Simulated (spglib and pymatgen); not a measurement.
Space group Cmcm (No. 63); a = 3.835 Å, b = 9.908 Å, c = 12.752 Å, α = 90.00°, β = 90.00°, γ = 90.00°

```
atom  site  symmetry       x       y       z
----  ----  --------  ------  ------  ------
Hf      8f       m..  0.0000  0.0751  0.1174
Hf      4c       m2m  0.0000  0.3649  0.2500
Co      8f       m..  0.0000  0.2180  0.5826
Si      8f       m..  0.0000  0.3890  0.0409
Si      4c       m2m  0.0000  0.6648  0.2500
```

The cell is strained by +3 % along [001]; perpendicular directions and fractional coordinates are kept.

Problem. Give the symmetry of the changed crystal and its independent sites.

Solution. Orthorhombic, point group mmm (order 8, from 8), Pearson symbol oS32. (No energy is implied.) Sites in one of the equivalent settings:

Space group Cmcm (No. 63); a = 3.835 Å, b = 9.908 Å, c = 13.134 Å, α = β = γ = 90.00°

```
atom  site  symmetry       x       y       z
----  ----  --------  ------  ------  ------
Hf      8f       m..  0.0000  0.0751  0.1174
Hf      4c       m2m  0.0000  0.3649  0.2500
Co      8f       m..  0.0000  0.2180  0.5826
Si      8f       m..  0.0000  0.3890  0.0409
Si      4c       m2m  0.0000  0.6648  0.2500
```

Coordinates from mp-1188987 of the Materials Project (computed, not measured). By spglib and pymatgen, symprec 0.01 Å.
